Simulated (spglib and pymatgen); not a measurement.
A powder of Rb3TlF6 is cubic.

Simulated powder pattern, Cu Kα1, λ = 1.54056 Å (kinematic, ideal powder, no thermal factors, no anomalous dispersion; the 18 strongest lines at most, above 1 %, up to 2θ = 90°):

```tsv
2θ (°)	I/Imax (%)
16.15	20
18.66	16
26.51	100
31.20	8.8
37.85	36
41.39	2.8
42.52	7.2
46.81	42
49.83	5.0
54.60	23
57.33	4.7
58.22	3.5
61.70	20
68.35	7.4
70.76	2.7
74.71	23
80.88	3.4
86.94	12
```

Index the lines and give the lattice centring and cell parameters.

With 1/d² = (h² + k² + l²)/a², the values of sin²θ stand in the ratios 3 : 4 : 8 : 11 : 16 : 19 : 20 : 24 : 27 : 32 : 35 : 36 : 40 : 48 : 51 : 56 : 64 : 72. Centring F, a = b = c = 9.501 Å, α = β = γ = 90.00°. Lines: 16.15° (111), 18.66° (200), 26.51° (220), 31.20° (311), 37.85° (400), 41.39° (331), 42.52° (420), 46.81° (422), 49.83° (511)+(333), 54.60° (440), 57.33° (531), 58.22° (442)+(600), 61.70° (620), 68.35° (444), 70.76° (551)+(711), 74.71° (642), 80.88° (800), 86.94° (822)+(660). The structure behind the pattern has space group Fm-3m (No. 225); the lines alone need not fix it.

Structure: Materials Project mp-1113916, relaxed with DFT. Worked out with spglib and pymatgen to 0.01 Å.
